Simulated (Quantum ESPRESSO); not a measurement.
Field gradients of Cs2NaInF6 from PBE PAW (JTH datasets; density from pw.x of a modified build of Quantum ESPRESSO, gradients reconstructed from it by a script). The input of pw.x:

```
&CONTROL
  calculation = 'scf'
  prefix = 'x'
  pseudo_dir = './pseudo'
  outdir = './out'
  tprnfor = .true.
/
&SYSTEM
  ibrav = 0
  nat = 10
  ntyp = 4
  ecutwfc = 60
  ecutrho = 240
  occupations = 'fixed'
  nbnd = 45
/
&ELECTRONS
  conv_thr = 1e-11
/
ATOMIC_SPECIES
Cs 132.905 Cs.GGA_PBE-JTH.UPF
Na 22.990 Na.GGA_PBE-JTH.UPF
In 114.818 In.GGA_PBE-JTH.UPF
F 18.998 F.GGA_PBE-JTH.UPF
CELL_PARAMETERS angstrom
    0.000000000000     4.436670000000     4.436670000000
    4.436670000000     0.000000000000     4.436670000000
    4.436670000000     4.436670000000     0.000000000000
ATOMIC_POSITIONS crystal
Cs     0.750000000000     0.750000000000     0.750000000000
Cs     0.250000000000     0.250000000000     0.250000000000
Na     0.500000000000     0.500000000000     0.500000000000
In     0.000000000000     0.000000000000     0.000000000000
F      0.763500000000     0.236500000000     0.236500000000
F      0.236500000000     0.763500000000     0.763500000000
F      0.236500000000     0.763500000000     0.236500000000
F      0.763500000000     0.236500000000     0.763500000000
F      0.236500000000     0.236500000000     0.763500000000
F      0.763500000000     0.763500000000     0.236500000000
K_POINTS automatic
5 5 5 0 0 0
```
The geometry is a computed Materials Project entry, not a measured one. It is Cs2NaInF6 in Fm-3m; whether this form has been observed was not checked. Stability against distortions was not tested.

Vzz is the sum of three terms, each taken along its main axis: the smooth valence density, the ions (nucleus and frozen core) with the augmentation charges of all other spheres, and the all-electron minus smooth density in the atom's own sphere. The split hangs on the datasets.  Cores are frozen. Against all-electron runs on small test molecules, this scheme's |Vzz| missed by −6 to +4 % (−29 % in KF) on F.

```tsv
site	smooth valence density	ions and other spheres	own sphere	Vzz (a.u.)
F (atoms 5, 6, 7, 8, 9, 10)	-0.160	0.310	(withheld)	(withheld)
```

### Question
What belongs in the gaps?

### Answer

- F (atoms 5, 6, 7, 8, 9, 10), own sphere: 0.708
- F (atoms 5, 6, 7, 8, 9, 10), Vzz (a.u.): 0.857
